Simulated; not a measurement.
By hand: energy of one form of NiH over another

This concerns the energy of one form of NiH over another. The value is E(A) − E(B), in meV per atom.

A: NiH (Pm-3m), 6 atoms in the cell; this is a structure built by hand that this text hasn't matched to a measured one; spin state with PBE: parallel moments, net moment 0.5 μB a cell.
```yaml
crystal:
  lattice:
    - [3.52890, 0.00000, 0.00000]
    - [0.00000, 3.52890, 0.00000]
    - [0.00000, 0.00000, 3.52890]
  atoms:
    - { symbol: Ni, position: [0.00000, 0.50000, 0.50000] }
    - { symbol: Ni, position: [0.50000, 0.00000, 0.50000] }
    - { symbol: Ni, position: [0.50000, 0.50000, 0.00000] }
    - { symbol: H, position: [0.50000, 0.00000, 0.00000] }
    - { symbol: H, position: [0.00000, 0.50000, 0.00000] }
    - { symbol: H, position: [0.00000, 0.00000, 0.50000] }
```

B: NiH (rock salt, Fm-3m), 2 atoms in the cell; this is a structure built by hand that this text hasn't matched to a measured one; spin state with PBE: no moments.
```xyz
2
Lattice="0.0000 1.8612 1.8612 1.8612 0.0000 1.8612 1.8612 1.8612 0.0000" Properties=species:S:1:pos:R:3 pbc="T T T"
Ni     0.0000     0.0000     0.0000
H      1.8612     1.8612     1.8612
```

The program with PAW potentials; structures come from PBE relaxations, nuclei static, no net charge. The program runs with its default PAW set. A dispersion term (D3(BJ), or D4 for r2SCAN) was computed beside these levels and is taken off wherever the name lacks it. No search over spin orders was made beyond those shown. Where moments are parallel, another order may lie lower. No phonons were computed, so the higher form may be unstable once its symmetry is let go.

Total energies of the cells in eV, at zero smearing width. They compare only within one column; the weights balance every element.

| cell | atoms | weight | PBE |
|---|---|---|---|
| A: NiH (Pm-3m) | 6 | +1 | -17566.51733 |
| B: NiH (rock salt) | 2 | −3 | -5855.65812 |

PBE: (-17566.51733) − 3 × (-5855.65812) = 0.457 eV; dividing by 6 atoms gives 76 meV/atom.
